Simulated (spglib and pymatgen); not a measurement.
Film: Nb3Te, Pm-3n (No. 223), a = b = c = 5.2910 Å, α = β = γ = 90.00°.

Substrate: Cu, Fm-3m (No. 225), a = b = c = 3.5774 Å, α = β = γ = 90.00°; face (111).

Problem. Find a small coincidence cell for low-index faces of Nb3Te on Cu (111), and its misfit.

Solution. This is not unique; one that fits is lattice matching after Zur and McGill, cells up to 250 Å², about 3 % in length and 1 % in angle, strain as put on the film; geometry alone, chemistry at the interface ignored.

```json
[
 {"film face": "(001)", "film meshes": "3", "substrate meshes": "15", "area (Å²)": "83.1", "side 1 (Å)": "7.59", "side 2 (Å)": "11.59", "angle (°)": "70.9", "strain 1 (%)": "+1.4", "strain 2 (%)": "-2.0"},
 {"film face": "(110)", "film meshes": "5", "substrate meshes": "36", "area (Å²)": "199.5", "side 1 (Å)": "9.12", "side 2 (Å)": "22.05", "angle (°)": "82.7", "strain 1 (%)": "-0.5", "strain 2 (%)": "+1.1"},
 {"film face": "(111)", "film meshes": "1", "substrate meshes": "9", "area (Å²)": "49.9", "side 1 (Å)": "7.59", "side 2 (Å)": "7.59", "angle (°)": "60.0", "strain 1 (%)": "+1.4", "strain 2 (%)": "+1.4"},
 {"film face": "(211)", "film meshes": "3", "substrate meshes": "37", "area (Å²)": "205.0", "side 1 (Å)": "9.12", "side 2 (Å)": "22.48", "angle (°)": "89.1", "strain 1 (%)": "-0.5", "strain 2 (%)": "+0.2"}
]
```

Cu: The structure is the DFT-relaxed one (GGA, GGA+U or r2SCAN) of Materials Project entry mp-30.

The structure is the DFT-relaxed one (GGA, GGA+U or r2SCAN) of Materials Project entry mp-570751. Worked out with spglib and pymatgen to 0.01 Å.
